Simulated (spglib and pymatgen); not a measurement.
## Yb₆Cu₂₃ in Fm-3m

```cif
data_Cu92Yb24
_chemical_formula_sum 'Yb24 Cu92'
_space_group_name_H-M_alt 'Fm-3m'
_space_group_IT_number 225
_space_group_name_Hall '-F 4 2 3'
_cell_length_a 12.05970
_cell_length_b 12.05970
_cell_length_c 12.05970
_cell_angle_alpha 90.000
_cell_angle_beta 90.000
_cell_angle_gamma 90.000
loop_
_atom_site_label
_atom_site_type_symbol
_atom_site_symmetry_multiplicity
_atom_site_Wyckoff_symbol
_atom_site_fract_x
_atom_site_fract_y
_atom_site_fract_z
_atom_site_occupancy
Yb1 Yb 24 e 0.00000 0.00000 0.28240 1
Cu1 Cu 4 a 0.00000 0.00000 0.00000 1
Cu2 Cu 24 d 0.00000 0.25000 0.25000 1
Cu3 Cu 32 f 0.12202 0.12202 0.12202 1
Cu4 Cu 32 f 0.32589 0.32589 0.32589 1
```

**Question.** How many optical modes are there at Γ, of which symmetry, and which show in IR and Raman spectra?

**Answer.** Point group m-3m, 29 atoms in the primitive cell, 87 modes. Γ = 3A1g + 3Eg + 3T1g + 5T2g + 3A2u + 3Eu + 10T1u + 5T2u. Acoustic: T1u. IR active: 9T1u. Raman active: 3A1g + 3Eg + 5T2g. Silent: 3T1g + 3A2u + 3Eu + 5T2u. (Labels as in phonopy's character tables, standard setting.)

The structure is the DFT-relaxed one (GGA, GGA+U or r2SCAN) of Materials Project entry mp-1193632. (spglib and pymatgen; tolerance 0.01 Å.)
